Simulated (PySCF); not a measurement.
Gas-phase reaction: Sn(CH₃)₄ + 6 N → SnH₂ + 2 NH₃ + 4 HCN

Computed with PySCF (xtb for GFN2) and rigid-rotor harmonic-oscillator thermochemistry at 1 bar. † marks an energy on the PBE0/def2-TZVP geometry and frequencies; other levels use their own. MP2 and CCSD(T) freeze the core. Open shells (unrestricted): N (multiplicity 4); the rest are closed-shell singlets. GFN2 has no spin-polarisation term. B3LYP is the form with VWN-RPA correlation. Sn: scalar-relativistic def2 core potential, no spin-orbit coupling. SnH₂: computed as isolated molecules; such fragments, hydroxides, amides, oligomers or adducts are transient or little studied in the gas. MP2 isn't extrapolated to the basis-set limit. CCSD(T) isn't extrapolated to the basis-set limit.

```
level               ΔH°(298 K), kJ
------------------  --------------
B3LYP/def2-TZVP†             -2221
BLYP/def2-TZVP†                [?]
CCSD(T)/def2-SVP†              [?]
GFN2-xTB                     -4332
M06-2X/def2-TZVP†            -2100
MP2/def2-SVP†                -1978
PBE/def2-TZVP†               -2347
PBE0/def2-SVP†                 [?]
PBE0/def2-TZVP                 [?]
ωB97X-V/def2-TZVP†           -2114
```

Question: Fill in the missing entries.

Answer: 
- BLYP/def2-TZVP†, ΔH°(298 K), kJ: -2403
- CCSD(T)/def2-SVP†, ΔH°(298 K), kJ: -1869
- PBE0/def2-SVP†, ΔH°(298 K), kJ: -2046
- PBE0/def2-TZVP, ΔH°(298 K), kJ: -2076
